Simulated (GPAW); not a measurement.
## 2H-HfCl2 monolayer: simulated STM images

Wanted: filled- and empty-state images of 2H-HfCl2 monolayer, with its work function.

Calculated with GPAW 26.7.0; GPAW, PAW setups; layer in a repeated cell with vacuum, relaxation of atoms and in-plane cell, in the first sound run; inputs show where later runs differ.

This is a report of a sequence of runs, with most program output left out.

**1. The structure**

The cell holds 3 atoms: 2 Cl and 1 Hf. Its edges and angles: a = 3.561 Å, b = 3.561 Å, c = 19.509 Å, α = 90.0°, β = 90.0°, γ = 120.0°. Vacuum lies along c.

**2. Relaxation**

Forces are removed first; all later runs use this geometry.

File run.py:

```python
import json
import numpy as np
from ase import Atoms
from ase.filters import FrechetCellFilter
from ase.optimize import BFGS
from gpaw import GPAW, PW

slab = Atoms(
    ['Cl', 'Hf', 'Cl'],
    positions=[
        [-0.00000, 2.05577, 8.00000],
        [0.00000, 0.00000, 9.75423],
        [-0.00000, 2.05577, 11.50845]],
    cell=[[3.5607, 0.0, 0.0], [-1.78035, 3.08366, 0.0], [0.0, 0.0, 19.5085]],
    pbc=[True, True, True])

slab.calc = GPAW(mode=PW(600), xc='PBE', kpts={'size': (9, 9, 1), 'gamma': True},
                 occupations={'name': 'fermi-dirac', 'width': 0.05}, nbands='160%',
                 convergence={'density': 1e-05}, maxiter=200,
                 symmetry={'tolerance': 1e-3}, txt='slab.txt')
result = {}
# The in-plane cell is free; stress needs a cell that repeats along all three vectors
path = []
opt = BFGS(FrechetCellFilter(slab, mask=[1, 1, 0, 0, 0, 1]), maxstep=0.2)
opt.attach(lambda: path.append((slab.get_potential_energy(), slab.positions.tolist(), slab.get_forces().tolist())))
result['relaxed'] = bool(opt.run(fmax=0.02, steps=45))
result['path'] = path
result['cell'] = slab.cell.tolist()
print('in-plane lattice', slab.cell.cellpar().round(4)[[0, 1, 5]])
energy = slab.get_potential_energy()
fermi = slab.calc.get_fermi_level()
v = slab.calc.get_electrostatic_potential().mean((0, 1)) - fermi
n = slab.calc.get_pseudo_density().mean((0, 1))
L = slab.cell[2, 2]
z = np.arange(len(v)) * L / len(v)
low, high = slab.positions[:, 2].min(), slab.positions[:, 2].max()
below, above = np.interp([low - 5.8, high + 5.8], z, v)
slopes = [np.interp(x, z, np.gradient(v, z)) for x in (low - 5.8, high + 5.8)]
eps = np.array([[slab.calc.get_eigenvalues(k, s) for k in range(len(slab.calc.get_ibz_k_points()))]
                for s in range(slab.calc.get_number_of_spins())]) - fermi
top, bottom = eps[eps < 0].max(), eps[eps > 0].min()
dipole = slab.get_dipole_moment()[2]
print(f'energy {energy:.4f} eV, Fermi level {fermi:.4f} eV, dipole {dipole:.5f} e A')
print(f'potential 5.8 A off the faces, from the Fermi level: lower {below:.4f} eV, upper {above:.4f} eV')
print(f'slope of the potential there: lower {slopes[0]:.5f}, upper {slopes[1]:.5f} eV/A')
print(f'nearest levels on the mesh: {top:.4f} and {bottom:.4f} eV')
print('magnetic moment', round(slab.get_magnetic_moment(), 3))
result.update(energy=energy, fermi=fermi, dipole=dipole, below=below, above=above, slopes=slopes, edges=[top, bottom],
              z=z.tolist(), v=v.tolist(), n=n.tolist(), positions=slab.positions.tolist(),
              forces=slab.get_forces(apply_constraint=False).tolist(), moments=slab.get_magnetic_moments().tolist())
json.dump(result, open('result.json', 'w'))
```

On the command line:

```bash
OMP_NUM_THREADS=1 OPENBLAS_NUM_THREADS=1 python run.py
```

It took 2.7 min on 1 thread of Intel Xeon at 2.60GHz (Ice Lake), shared host; peak memory 0.3 GiB.

This step gave:

- dipole along the normal: -5.80e-4 e·Å
- levels nearest the Fermi level on the mesh: -0.4693, 0.5282 eV from the Fermi level

Electrostatic potential energy of an electron (without an applied field's), less the Fermi level, planar mean against z:

```csv
z (Å),"electrostatic potential energy of an electron (without an applied field's), less the Fermi level, planar mean (eV)"
0.0,3.26
0.5,3.26
1.0,3.26
1.5,3.26
2.0,3.26
2.5,3.26
3.0,3.26
3.5,3.26
4.0,3.25
4.5,3.25
5.0,3.25
5.5,3.24
6.0,3.20
6.5,2.99
7.0,1.81
7.5,-4.37
8.0,-18.6
8.5,-8.07
9.0,-7.24
9.5,-18.4
10.0,-18.6
10.5,-7.36
11.0,-7.90
11.5,-18.7
12.0,-4.58
12.5,1.77
13.0,2.99
13.5,3.21
14.0,3.25
14.5,3.26
15.0,3.26
15.5,3.26
16.0,3.26
16.5,3.26
17.0,3.26
17.5,3.26
18.0,3.26
18.5,3.26
19.0,3.26
```

Pseudo valence density, planar mean against z:

```csv
z (Å),"pseudo valence density, planar mean (e/Å³)"
0.00,0
0.52,0
1.05,0
1.57,0
2.09,0
2.61,0
3.14,0
3.66,3.1e-6
4.18,1.2e-5
4.70,5.2e-5
5.23,2.4e-4
5.75,0.00129
6.27,0.00744
6.79,0.0456
7.32,0.243
7.84,0.477
8.36,0.524
8.88,0.343
9.41,0.727
9.93,0.986
10.45,0.374
10.97,0.465
11.50,0.462
12.02,0.364
12.54,0.0826
13.06,0.0136
13.59,0.00230
14.11,4.2e-4
14.63,8.5e-5
15.15,1.9e-5
15.68,4.7e-6
16.20,1.3e-6
16.72,0
17.24,0
17.77,0
18.29,0
18.81,0
19.33,0
```

The relaxation lowered the energy of the cell by 0.316 eV (energies extrapolated to zero smearing; the optimiser's log prints free energies). The largest force left on a free atom is 0.013 eV/Å.

**3. The slab's potential**

The work function is the vacuum plateau of the electrostatic potential less the Fermi level; a dipole layer lets the two faces have plateaus of their own.

This step: GPAW, PAW setups; slab in vacuum (GPAW 26.7.0).

The cell differs from the one that the last finished run ended in (c 19.509 → 19.461 Å).

File run.py:

```python
import json
import numpy as np
from ase import Atoms
from ase.dft.stm import STM
from gpaw import GPAW, PW

slab = Atoms(
    ['Cl', 'Hf', 'Cl'],
    positions=[
        [-0.00000, 1.93173, 8.00000],
        [0.00000, 0.00000, 9.73068],
        [-0.00000, 1.93173, 11.46136]],
    cell=[[3.34586, -0.0, 0.0], [-1.67293, 2.8976, 0.0], [0.0, 0.0, 19.4614]],
    pbc=[True, True, False])

slab.calc = GPAW(mode=PW(400), xc='PBE', kpts={'size': (9, 9, 1), 'gamma': True},
                 occupations={'name': 'fermi-dirac', 'width': 0.05}, nbands='160%',
                 convergence={'density': 1e-05}, maxiter=200,
                 poissonsolver={'dipolelayer': 'xy'},
                 symmetry={'tolerance': 1e-3}, txt='slab.txt')
result = {}
energy = slab.get_potential_energy()
fermi = slab.calc.get_fermi_level()
v = slab.calc.get_electrostatic_potential().mean((0, 1)) - fermi
n = slab.calc.get_pseudo_density().mean((0, 1))
L = slab.cell[2, 2]
z = np.arange(len(v)) * L / len(v)
low, high = slab.positions[:, 2].min(), slab.positions[:, 2].max()
below, above = np.interp([low - 5.8, high + 5.8], z, v)
slopes = [np.interp(x, z, np.gradient(v, z)) for x in (low - 5.8, high + 5.8)]
eps = np.array([[slab.calc.get_eigenvalues(k, s) for k in range(len(slab.calc.get_ibz_k_points()))]
                for s in range(slab.calc.get_number_of_spins())]) - fermi
top, bottom = eps[eps < 0].max(), eps[eps > 0].min()
dipole = slab.get_dipole_moment()[2]
print(f'energy {energy:.4f} eV, Fermi level {fermi:.4f} eV, dipole {dipole:.5f} e A')
print(f'potential 5.8 A off the faces, from the Fermi level: lower {below:.4f} eV, upper {above:.4f} eV')
print(f'slope of the potential there: lower {slopes[0]:.5f}, upper {slopes[1]:.5f} eV/A')
print(f'nearest levels on the mesh: {top:.4f} and {bottom:.4f} eV')
print('magnetic moment', round(slab.get_magnetic_moment(), 3))
result.update(energy=energy, fermi=fermi, dipole=dipole, below=below, above=above, slopes=slopes, edges=[top, bottom],
              z=z.tolist(), v=v.tolist(), n=n.tolist(), positions=slab.positions.tolist(),
              forces=slab.get_forces(apply_constraint=False).tolist(), moments=slab.get_magnetic_moments().tolist())

# Images need the states of the whole zone, up to time reversal
slab.calc = slab.calc.fixed_density(symmetry={'point_group': False}, txt='states.txt', nbands='250%',
                                    convergence={'bands': 'CBM+1.8'})
stm = STM(slab)
result['stm'] = []
for bias in [-2.0, -1.0, 1.5]:
    height = high + 3.5
    current = stm.get_averaged_current(bias, height)
    x, y, h = stm.scan(bias, current)
    i, f = divmod(height / L * stm.ldos.shape[2], 1)
    I = abs((1 - f) * stm.ldos[:, :, int(i)] + f * stm.ldos[:, :, int(i) + 1])
    print(f'bias {bias} V: mean current at 3.5 A {current:.4e}, corrugation {np.ptp(h):.4f} A')
    result['stm'].append(dict(bias=bias, current=current, h=(h - high).tolist(), I=I.tolist()))
json.dump(result, open('result.json', 'w'))
```

Run time: 49 s. Hardware: 1 thread; peak memory 0.31 GiB.

Numbers from this step:

```yaml
dipole_along_the_normal: -5.03e-4 e·Å
levels_nearest_the_fermi_level_on_the_mesh: -0.4695, 0.5284 eV from the Fermi level
upper_work_function: 3.261 eV
lower_work_function: 3.253 eV
corrugation_minus_2: 0.1844 Å
corrugation_minus_1: 0.3161 Å
corrugation_1p5: 0.08576 Å
upper_ionisation_energy: 3.731 eV
```

The electrostatic potential energy of an electron (without an applied field's), less the Fermi level, planar mean by z:

```csv
z (Å),"electrostatic potential energy of an electron (without an applied field's), less the Fermi level, planar mean (eV)"
0.0,3.26
0.5,3.25
1.0,3.25
1.5,3.25
2.0,3.25
2.5,3.25
3.0,3.25
3.5,3.25
4.0,3.25
4.5,3.25
5.0,3.25
5.5,3.24
6.0,3.20
6.5,2.96
7.0,1.69
7.5,-5.02
8.0,-18.8
8.5,-7.67
9.0,-7.59
9.5,-18.9
10.0,-18.0
10.5,-7.02
11.0,-8.39
11.5,-18.3
12.0,-3.99
12.5,1.88
13.0,3.01
13.5,3.21
14.0,3.25
14.5,3.26
15.0,3.26
15.5,3.26
16.0,3.26
16.5,3.26
17.0,3.26
17.5,3.26
18.0,3.26
18.5,3.26
19.0,3.26
```

The pseudo valence density, planar mean oscillates, so the rows of the table below give means over windows of 1 Å about each position, cut where the curve ends. Its maxima inside the range that stand out by 2 % of the span (Å: e/Å³): 8.2: 0.519, 9.7: 1.11, 11.2: 0.519. Its minima: 8.9: 0.343, 10.6: 0.343.

Pseudo valence density, planar mean against z; means over each step:

```csv
z (Å),"pseudo valence density, planar mean (e/Å³)"
4,1.1e-5
5,2.1e-4
6,0.00536
7,0.143
8,0.471
9,0.491
10,0.771
11,0.447
12,0.326
13,0.0270
14,9.2e-4
15,4.0e-5
```

Tip height over the top atom over a1 and a2. Sample bias -2 V, constant current at the mean current 3.5 Å over the top atom.

Values in Å, 16 rows by 16 columns:
```
3.41 3.42 3.44 3.46 3.49 3.52 3.54 3.55 3.55 3.54 3.52 3.49 3.46 3.44 3.42 3.41
3.42 3.44 3.46 3.49 3.52 3.54 3.56 3.56 3.56 3.54 3.52 3.49 3.46 3.44 3.42 3.42
3.44 3.46 3.49 3.52 3.55 3.57 3.58 3.58 3.57 3.55 3.52 3.49 3.46 3.44 3.43 3.43
3.46 3.49 3.52 3.55 3.57 3.58 3.59 3.58 3.57 3.55 3.52 3.49 3.46 3.44 3.44 3.44
3.49 3.52 3.54 3.57 3.58 3.59 3.59 3.58 3.57 3.54 3.52 3.49 3.46 3.45 3.45 3.46
3.51 3.54 3.56 3.58 3.59 3.59 3.59 3.58 3.56 3.54 3.51 3.49 3.47 3.47 3.47 3.49
3.53 3.55 3.56 3.58 3.58 3.58 3.58 3.56 3.55 3.53 3.51 3.49 3.48 3.48 3.49 3.51
3.54 3.55 3.56 3.57 3.57 3.57 3.56 3.55 3.54 3.52 3.50 3.49 3.48 3.49 3.50 3.52
3.53 3.54 3.54 3.55 3.55 3.54 3.54 3.53 3.52 3.50 3.49 3.49 3.49 3.49 3.50 3.52
3.51 3.52 3.52 3.52 3.52 3.52 3.51 3.51 3.50 3.49 3.49 3.48 3.49 3.49 3.50 3.51
3.49 3.49 3.49 3.49 3.49 3.49 3.49 3.49 3.49 3.49 3.48 3.48 3.49 3.49 3.49 3.49
3.46 3.46 3.46 3.46 3.46 3.46 3.47 3.48 3.48 3.49 3.49 3.49 3.48 3.48 3.47 3.46
3.44 3.44 3.44 3.44 3.44 3.45 3.47 3.48 3.49 3.49 3.49 3.49 3.48 3.47 3.45 3.44
3.42 3.42 3.42 3.43 3.44 3.45 3.47 3.49 3.50 3.50 3.50 3.49 3.47 3.45 3.44 3.43
3.41 3.41 3.42 3.43 3.44 3.46 3.49 3.51 3.52 3.52 3.51 3.49 3.46 3.44 3.43 3.42
3.41 3.41 3.42 3.44 3.46 3.49 3.51 3.53 3.54 3.53 3.51 3.49 3.46 3.44 3.42 3.41
```
Columns: a1 from 0 to 0.938; rows upwards: a2 from 0 to 0.938.

Local density of states summed over the bias window over a1 and a2. Sample bias -2 V, constant height 3.5 Å over the top atom.

Ten even steps from '_' (6.54 × 1e-6 arbitrary) to '@' (9.82 × 1e-6 arbitrary):
```
____..::--++********++--::..____
__..::==++**##%%##**++==::..____
..::==++##%%%%%%%%##++==::......
::--++##%%@@@@@@%%##++--::......
--++**%%@@@@@@@@%%**++--::::::::
++**##%%@@@@@@%%##**++----::----
++**%%%%@@@@%%%%**++====----====
****##%%%%%%##****++==------==++
++****####****++++====----====++
++++++++++++++======------======
----====------==------------==--
::::::::::::------------------::
..........::::----====----::::..
______....::--==========--::....
______....::--==++++==--::....__
______..::--++++**++++--::..____
```
Columns: a1 from 0 to 0.938; rows upwards: a2 from 0 to 0.938.

Tip height over the top atom over a1 and a2. Sample bias -1 V, constant current at the mean current 3.5 Å over the top atom.

Values in Å, 16 rows by 16 columns:
```
3.35 3.37 3.38 3.42 3.45 3.49 3.50 3.50 3.50 3.50 3.49 3.45 3.42 3.38 3.37 3.35
3.38 3.38 3.40 3.43 3.45 3.47 3.47 3.46 3.47 3.47 3.45 3.43 3.40 3.38 3.38 3.38
3.42 3.42 3.43 3.44 3.44 3.44 3.44 3.44 3.44 3.44 3.44 3.43 3.42 3.42 3.42 3.42
3.45 3.45 3.45 3.44 3.43 3.43 3.43 3.43 3.43 3.44 3.45 3.45 3.45 3.45 3.45 3.45
3.49 3.49 3.47 3.44 3.43 3.43 3.43 3.43 3.44 3.47 3.49 3.49 3.50 3.51 3.51 3.50
3.53 3.50 3.47 3.44 3.43 3.43 3.43 3.44 3.47 3.50 3.53 3.54 3.55 3.55 3.55 3.54
3.54 3.50 3.46 3.44 3.43 3.43 3.44 3.46 3.50 3.54 3.58 3.59 3.59 3.59 3.59 3.58
3.54 3.50 3.47 3.44 3.43 3.44 3.47 3.50 3.54 3.59 3.61 3.62 3.62 3.62 3.61 3.59
3.54 3.50 3.47 3.44 3.44 3.47 3.50 3.54 3.59 3.61 3.62 3.63 3.63 3.62 3.61 3.59
3.53 3.49 3.45 3.44 3.45 3.49 3.53 3.58 3.61 3.62 3.63 3.64 3.63 3.62 3.61 3.58
3.49 3.45 3.43 3.43 3.45 3.49 3.54 3.59 3.62 3.63 3.64 3.64 3.63 3.62 3.59 3.54
3.45 3.42 3.40 3.42 3.45 3.50 3.55 3.59 3.62 3.63 3.63 3.63 3.62 3.59 3.55 3.50
3.42 3.38 3.38 3.42 3.45 3.51 3.55 3.59 3.62 3.62 3.62 3.62 3.59 3.55 3.51 3.45
3.38 3.36 3.38 3.42 3.45 3.51 3.55 3.59 3.61 3.61 3.61 3.59 3.55 3.51 3.45 3.42
3.35 3.35 3.38 3.42 3.45 3.50 3.54 3.58 3.59 3.59 3.58 3.54 3.50 3.45 3.42 3.38
3.33 3.35 3.38 3.42 3.45 3.49 3.53 3.54 3.54 3.54 3.53 3.49 3.45 3.42 3.38 3.35
```
Columns: a1 from 0 to 0.938; rows upwards: a2 from 0 to 0.938.

Local density of states summed over the bias window over a1 and a2. Sample bias -1 V, constant height 3.5 Å over the top atom.

Ten even steps from '0' (1.33 × 1e-7 arbitrary) to '9' (3.46 × 1e-7 arbitrary):
```
0012344444432100
1112333333321111
2222222222222222
3332222222333333
4432222223444444
5432222234556665
5432222345677776
5432223457889887
5432234578899887
5432345688999886
4322345789999875
3212346799999764
2112346788887643
1012346788876432
0012345677654321
0012345555543210
```
Columns: a1 from 0 to 0.938; rows upwards: a2 from 0 to 0.938.

Tip height over the top atom over a1 and a2. Sample bias 1.5 V, constant current at the mean current 3.5 Å over the top atom.

Ten even steps from '0' (3.459 Å) to '9' (3.545 Å):
```
0123456776543210
1245678887654211
2356789987653211
3467899987643222
4578999987543223
5689999986533333
6789999876433334
6788888765332335
6677776654322345
5566655433222334
4455443332222333
3343333322222333
2222223333333322
1111223334333221
0011233455433211
0012345666543210
```
Columns: a1 from 0 to 0.938; rows upwards: a2 from 0 to 0.938.

Local density of states summed over the bias window over a1 and a2. Sample bias 1.5 V, constant height 3.5 Å over the top atom.

Ten even steps from '_' (5.69 × 1e-5 arbitrary) to '@' (6.50 × 1e-5 arbitrary):
```
__..::--==++********++==--::..__
..::--==++**##%%##**++==--::..__
::--==**##%%@@@@%%##**==--::....
::==++##%%@@@@@@%%##++==::::..::
--++**%%@@@@@@@@%%**++--::::::::
==**##@@@@@@@@@@##**==--::::::--
++**%%@@@@@@@@%%**++==--::::--==
****##%%%%%%##****==--::::::--==
++****####****++==--::::::::--==
==++++**++++====--::::..::::--==
--========------::::....::::----
::------::::::::::::::::::::::::
::::::::::::::::::::::::::::::::
..........::::----------::::....
______..::::--========--::::..__
____..::::--==++**++==--::::..__
```
Columns: a1 from 0 to 0.938; rows upwards: a2 from 0 to 0.938.

The layer is gapped, so the Fermi level lies somewhere inside the gap, set by smearing and numerics, and these work functions are no property of the material; the band edges below the vacuum level are. The potential is flat to 1.1e-5 eV/Å where it is read, so the vacuum is wide enough.

**4. A changed run**

One more run, with changed settings.

Edit run.py of step 3 so:

```diff
@@ -3,3 +3,2 @@
 from ase import Atoms
-from ase.dft.stm import STM
 from gpaw import GPAW, PW
@@ -16,4 +15,4 @@
 slab.calc = GPAW(mode=PW(400), xc='PBE', kpts={'size': (9, 9, 1), 'gamma': True},
-                 occupations={'name': 'fermi-dirac', 'width': 0.05}, nbands='160%',
-                 convergence={'density': 1e-05}, maxiter=200,
+                 occupations={'name': 'fermi-dirac', 'width': 0.05}, nbands='100%',
+                 convergence={'density': 1e-05}, maxiter=50,
                  poissonsolver={'dipolelayer': 'xy'},
@@ -42,16 +41,2 @@
               forces=slab.get_forces(apply_constraint=False).tolist(), moments=slab.get_magnetic_moments().tolist())
-
-# Images need the states of the whole zone, up to time reversal
-slab.calc = slab.calc.fixed_density(symmetry={'point_group': False}, txt='states.txt', nbands='250%',
-                                    convergence={'bands': 'CBM+1.8'})
-stm = STM(slab)
-result['stm'] = []
-for bias in [-2.0, -1.0, 1.5]:
-    height = high + 3.5
-    current = stm.get_averaged_current(bias, height)
-    x, y, h = stm.scan(bias, current)
-    i, f = divmod(height / L * stm.ldos.shape[2], 1)
-    I = abs((1 - f) * stm.ldos[:, :, int(i)] + f * stm.ldos[:, :, int(i) + 1])
-    print(f'bias {bias} V: mean current at 3.5 A {current:.4e}, corrugation {np.ptp(h):.4f} A')
-    result['stm'].append(dict(bias=bias, current=current, h=(h - high).tolist(), I=I.tolist()))
 json.dump(result, open('result.json', 'w'))
```

Wall time 12 s (1 thread); peak memory 0.17 GiB.

The run ended with an error.

The program's message: “ValueError: zero-size array to reduction operation minimum which has no identity”

The change that led to it: nbands = "100 % of the filled bands".

**5. Summary of results**

```
work function, upper and lower face (Fermi level placed in the gap by the smearing) : 3.261 and 3.253 eV
ionisation energy from the upper face (highest filled level on the mesh)            : 3.73 eV
electron affinity from the upper face (lowest empty Kohn-Sham level on the mesh)    : 2.73 eV
dipole along the normal                                                             : -5.0e-4 e Å
corrugation at -2 V                                                                 : 0.184 Å
corrugation at -1 V                                                                 : 0.316 Å
corrugation at 1.5 V                                                                : 0.0858 Å
```

What this shows: The corrugation at constant current is largest at -1 V, where the tip height varies by 0.32 Å over the cell. Negative sample bias images filled states, positive bias empty ones. The levels nearest the Fermi level on the mesh lie 0.998 eV apart, so the slab is gapped there: the smearing puts the Fermi level inside the gap, and from either face the ionisation energy is the work function plus 0.47 eV. Both are Kohn-Sham levels on the mesh, and semilocal gaps are too small, so the affinity tends to come out too large and the ionisation energy too small. The images are of Tersoff-Hamann type: an s-wave tip, no tip-sample forces, heights closer than in a microscope. The starting lattice was a guess from atomic radii; the relaxation moved it by -6 %. With elements this heavy, spin-orbit coupling can move band edges by tenths of an eV. Biases count from a Fermi level whose place in the gap is arbitrary, so only their reach past the band edges has a meaning. The small printed dipole stands for a step of 9.4 meV from the lower to the upper face, and the probes find 8.3 meV; values this small are near the numerical noise of both. The layer's cell and atoms come from the relaxation; spin-orbit coupling and temperature are left out.

[Logs are printed without paths, hosts, clocks, repeated set-up lines and the standing remarks that a program may print on its own settings, such as how far it seeks lower states.]

[Hosts, paths, dates, database ids (printed as entryN), source tags and the programs' standing remarks are cut or masked in the printed files.]
